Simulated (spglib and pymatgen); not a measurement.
This cell was written in a non-standard basis with a shifted origin.

```yaml
crystal:
  lattice:
    - [-3.74966, -3.74966, 11.24898]
    - [7.49932, 0.00000, -7.49932]
    - [-3.74966, 3.74966, 3.74966]
  atoms:
    - { symbol: Ca, position: [0.86744, 0.09763, 0.26907] }
    - { symbol: Cu, position: [0.36744, 0.09763, 0.76907] }
    - { symbol: Cu, position: [0.86744, 0.59763, 0.26907] }
    - { symbol: Cu, position: [0.36744, 0.59763, 0.76907] }
    - { symbol: O, position: [0.56107, 0.96355, 0.30728] }
    - { symbol: O, position: [0.03973, 0.13584, 0.82862] }
    - { symbol: O, position: [0.69515, 0.44668, 0.48404] }
    - { symbol: O, position: [0.38878, 0.31260, 0.79041] }
    - { symbol: O, position: [0.56107, 0.61897, 0.61812] }
    - { symbol: O, position: [0.73336, 0.65718, 0.13499] }
    - { symbol: O, position: [0.17381, 0.57629, 0.92002] }
    - { symbol: O, position: [0.03973, 0.74858, 0.05410] }
    - { symbol: O, position: [0.69515, 0.05942, 0.70952] }
    - { symbol: O, position: [0.34610, 0.88266, 0.74773] }
    - { symbol: O, position: [0.17381, 0.23171, 0.23086] }
    - { symbol: O, position: [0.00152, 0.53808, 0.40315] }
    - { symbol: Ru, position: [0.86744, 0.09763, 0.76907] }
    - { symbol: Ru, position: [0.36744, 0.59763, 0.26907] }
    - { symbol: Ru, position: [0.36744, 0.09763, 0.26907] }
    - { symbol: Ru, position: [0.86744, 0.59763, 0.76907] }
```

Problem. Reduce this cell to its standard setting and name the space group.

Solution. Cubic, point group m-3, Pearson symbol cI40; the primitive cell holds 20 atoms. Sites, in one of the equivalent choices of origin:

Space group Im-3 (No. 204); a = b = c = 7.499 Å, α = β = γ = 90.00°

```tsv
atom	site	symmetry	x	y	z
Ca	2a	m-3.	0.0000	0.0000	0.0000
Cu	6b	mmm..	0.0000	0.0000	0.5000
Ru	8c	.-3.	0.2500	0.2500	0.2500
O	24g	m..	0.0000	0.1723	0.3064
```

Structure: Materials Project mp-6036, relaxed with DFT. By spglib and pymatgen, symprec 0.01 Å.
